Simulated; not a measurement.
Species: AlF, charge 1, doublet. AlF+ (parent SMILES [F][Al], doublet).
B3LYP-D3(BJ)/def2-TZVP minimum from the program:
```xyz
2

Al     0.0000     0.0000    -0.6579
F      0.0000     0.0000     0.9504
```
Charge +1, spin multiplicity 2.

Hartree-Fock and MP2 correlation energies in hartree. Open shells are spin-unrestricted; no spin-orbit coupling. Correlated methods leave the cores frozen. No relativity. The spin of AlF+ (parent SMILES [F][Al], doublet) was assumed, and the state is the lowest solution found for it.

```csv
basis,X,E(HF),"E(corr, MP2)"
cc-pV(T+d)Z,3,-341.15866,-0.28305
cc-pV(Q+d)Z,4,-341.17192,-0.30850
cc-pV(5+d)Z,5,-341.17458,withheld
```

Fit E(corr) = E∞ + A/X³ to X = 3 and 4, predict X = 5, and compare with the run.

A = (-0.28305 - (-0.30850))/(1/27 - 1/64) = 1.1886; E∞ = -0.30850 - A/64 = -0.32707; at X = 5, E∞ + A/125 = -0.31756. The run gave -0.31963, 2.07 mEh below the prediction. The same form on X = 4 and 5 gives E∞ = -0.33131, 4.24 mEh below the first estimate.
